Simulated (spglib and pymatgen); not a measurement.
Space group P2₁/c (No. 14); a = 7.352 Å, b = 9.816 Å, c = 12.550 Å, α = γ = 90.00°, β = 125.01°

| atom | site | symmetry | x | y | z |
|---|---|---|---|---|---|
| K | 4e | 1 | 0.2183 | 0.0070 | 0.4820 |
| K | 4e | 1 | 0.0709 | 0.6622 | 0.3977 |
| K | 4e | 1 | 0.4412 | 0.2547 | 0.3376 |
| Na | 4e | 1 | 0.2517 | 0.1653 | 0.0075 |
| Na | 4e | 1 | 0.6848 | 0.0676 | 0.2252 |
| In | 4e | 1 | 0.2053 | 0.8665 | 0.2291 |
| O | 4e | 1 | 0.3398 | 0.0243 | 0.1824 |
| O | 4e | 1 | 0.0915 | 0.4182 | 0.2901 |
| O | 4e | 1 | 0.1047 | 0.7055 | 0.0918 |
| O | 4e | 1 | 0.5697 | 0.2874 | 0.0828 |

Question: List the spots of the zero-order Laue zone for the beam along [001].

Answer: one of each Friedel pair, out to 0.44 1/Å (kinematic intensities, thin crystal, no double diffraction; above 0.5 % of the strongest):

```tsv
hkl	g (1/Å)	d (Å)	I (%)
100	0.166	6.022	12
110	0.195	5.133	58
1 -1 0	0.195	5.133	58
020	0.204	4.908	21
120	0.263	3.804	12
1 -2 0	0.263	3.804	12
200	0.332	3.011	62
210	0.347	2.878	82
2 -1 0	0.347	2.878	82
130	0.348	2.875	24
1 -3 0	0.348	2.875	24
220	0.390	2.566	100
2 -2 0	0.390	2.566	100
140	0.440	2.272	81
1 -4 0	0.440	2.272	81
```

Coordinates from mp-553975 of the Materials Project (computed, not measured). (spglib and pymatgen; tolerance 0.01 Å.)
